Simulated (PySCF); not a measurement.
Gas-phase reaction: 2 CH3CO (acetyl) + C2H6 = 2 O + 3 C2H4

Computed with PySCF and rigid-rotor harmonic-oscillator thermochemistry at 1 bar. 'Table' is the NASA 1993 thermochemical table (part measured, part estimated). † marks an energy on the PBE0/def2-TZVP geometry and frequencies; other levels use their own. 6-31G* has spherical d functions here. Open shells (unrestricted): CH3CO (acetyl) (multiplicity 2), O (multiplicity 3); the rest are closed-shell singlets. Spin-orbit splitting is ignored; it lowers the true energy and changes the entropy of O. B3LYP is the form with VWN-RPA correlation. The table's entry may be an old estimate for CH3CO (acetyl) (not checked at source).

```csv
level,"ΔH°(298 K), kJ"
table,784.9
B3LYP/6-31G*,788.9
BLYP/def2-TZVP†,[?]
HF/def2-TZVP†,396.6
M06-2X/def2-TZVP†,769.6
PBE/def2-SVP,[?]
PBE0/def2-TZVP,[?]
r2SCAN/def2-TZVP†,813.4
ωB97X-V/def2-TZVP†,[?]
```

Problem. Fill in the missing entries.

Solution. 
- BLYP/def2-TZVP†, ΔH°(298 K), kJ: 797.9
- PBE/def2-SVP, ΔH°(298 K), kJ: 896.6
- PBE0/def2-TZVP, ΔH°(298 K), kJ: 792.7
- ωB97X-V/def2-TZVP†, ΔH°(298 K), kJ: 797.4
